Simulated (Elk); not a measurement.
Several settings converged on AlAs (R3m, 2 atoms in the cell)

```
AlAs
1.0
    0.00000     2.84415     2.84415
    2.84415     0.00000     2.84415
    2.84415     2.84415     0.00000
Al As
1 1
Direct
  0.00507   0.00507   0.00507
  0.25000   0.25000   0.25000
```

Base method: Elk with PBEsol, all-electron FP-LAPW, Elk's shipped species files, default APW+lo basis.

Base settings: xctype = 22; rgkmax = 7; stype = 3; swidth = 0.00183747 Ha; ngridk = 3 3 3.

**The width of Fermi-Dirac smearing**

The mesh stays at the base's, so the ladder's end is converged at best in this setting alone.

Only quantities that move along the ladder and can be compared are tabulated; the gap is left out on so coarse a mesh.

| swidth | free energy less the last step's (meV/atom) |
|---|---|
| 0.0367493 Ha | -503.24 |
| 0.0183747 Ha | -62.37 |
| 0.00734986 Ha | -0.90 |
| 0.00367493 Ha | 0.00 |
| 0.000734986 Ha | 0.00 |

Widest swidth that holds the free energy within 0.5 meV/atom of the last step, with all finer ones: 0.00367493 Ha; the step before is off by 0.90 meV/atom.

**The SCF threshold**

Moved along: epsengy.

The mesh stays at the base's, so the ladder's end is converged at best in this setting alone.

Only quantities that move along the ladder and can be compared are tabulated; the gap is left out on so coarse a mesh.

```csv
epspot,free energy less the last step's (meV/atom)
3.7e-05 Ha,-2.05
3.7e-06 Ha,-0.05
3.7e-07 Ha,0.00
3.7e-08 Ha,0.00
3.7e-09 Ha,0.00
```

Coarsest epspot that holds the free energy within 1 meV/atom of the last step, with all finer ones: 3.7e-06 Ha; the step before is off by 2.0 meV/atom.

On the base run: the starting cell has typed, rounded lattice constants, without a prior relaxation at this level. Its lattice was rescaled by up to half a per cent. One atom was moved a little off its site on purpose. Values depend on the basis (sphere radii, cutoffs, local orbitals), which need not be converged.

Left out of this page: 5 runs of the series failed or unconverged.
